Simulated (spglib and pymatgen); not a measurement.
An unreduced description of a crystal follows.

```
CELL_PARAMETERS angstrom
      9.01617     0.00000     0.00000
      4.50808     7.80823     3.65822
     -4.50808    -7.80823     0.00000
ATOMIC_POSITIONS crystal
  Ni 0.27428 0.58334 0.74596
  Ni 0.74628 0.58334 0.92956
  Ni 0.84928 0.08334 0.87596
  Ni 0.51948 0.08334 0.35706
  Ni 0.68588 0.08334 0.18636
  Ni 0.33038 0.08334 0.68686
  Ni 0.77678 0.58334 0.53026
  Ni 0.17608 0.58334 0.96006
  Ni 0.46448 0.58334 0.43206
  Ni 0.99328 0.08334 0.52046
  Ni 0.01998 0.08334 0.21306
  Ni 0.96038 0.58334 0.24186
  P  0.79058 0.08334 0.60246
  P  0.60388 0.08334 0.90166
  P  0.89971 0.58334 0.80663
  P  0.19378 0.58334 0.21456
  P  0.30468 0.08334 0.41576
  P  0.01358 0.58334 0.51256
  P  0.49178 0.58334 0.69276
  Yb 0.23305 0.08334 0.97329
  Yb 0.56638 0.58334 0.13996
```

Q: Reduce this cell to its standard setting and name the space group.

A: Hexagonal, point group -6, Pearson symbol hP21; the primitive cell holds 21 atoms. Sites, in one of the equivalent choices of origin:

Space group P-6 (No. 174); a = 9.0162 Å, b = 9.0162 Å, c = 3.6582 Å, α = 90.00°, β = 90.00°, γ = 120.00°

| atom | site | symmetry | x | y | z |
|---|---|---|---|---|---|
| Yb | 1a | -6.. | 0.0000 | 0.0000 | 0.0000 |
| Yb | 1d | -6.. | 0.3333 | 0.6667 | 0.5000 |
| Ni | 3j | m.. | 0.1019 | 0.3940 | 0.0000 |
| Ni | 3j | m.. | 0.3903 | 0.2104 | 0.0000 |
| Ni | 3k | m.. | 0.2360 | 0.2829 | 0.5000 |
| Ni | 3k | m.. | 0.5464 | 0.1195 | 0.5000 |
| P | 3j | m.. | 0.0746 | 0.6274 | 0.0000 |
| P | 3k | m.. | 0.2617 | 0.0375 | 0.5000 |
| P | 1e | -6.. | 0.6667 | 0.3333 | 0.0000 |

The structure is the DFT-relaxed one (GGA, GGA+U or r2SCAN) of Materials Project entry mp-542003. Analysis: spglib and pymatgen, 0.01 Å.
